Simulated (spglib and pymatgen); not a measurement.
Space group P6/mmm (No. 191); a = 5.3049 Å, b = 5.3049 Å, c = 4.4244 Å, α = 90.00°, β = 90.00°, γ = 120.00°

```
atom  site  symmetry       x       y       z
----  ----  --------  ------  ------  ------
Ca      1a     6/mmm  0.0000  0.0000  0.0000
Pd      2c      -6m2  0.3333  0.6667  0.0000
Pd      3g       mmm  0.5000  0.5000  0.5000
```

Problem. Expand the sites to the full conventional cell.

Solution. 6 atoms, in fractional coordinates:

```json
[
 {"atom": "Ca", "x": "0.0000", "y": "0.0000", "z": "0.0000"},
 {"atom": "Pd", "x": "0.3333", "y": "0.6667", "z": "0.0000"},
 {"atom": "Pd", "x": "0.6667", "y": "0.3333", "z": "0.0000"},
 {"atom": "Pd", "x": "0.0000", "y": "0.5000", "z": "0.5000"},
 {"atom": "Pd", "x": "0.5000", "y": "0.0000", "z": "0.5000"},
 {"atom": "Pd", "x": "0.5000", "y": "0.5000", "z": "0.5000"}
]
```

Coordinates from mp-11826 of the Materials Project (computed, not measured). Analysis: spglib and pymatgen, 0.01 Å.
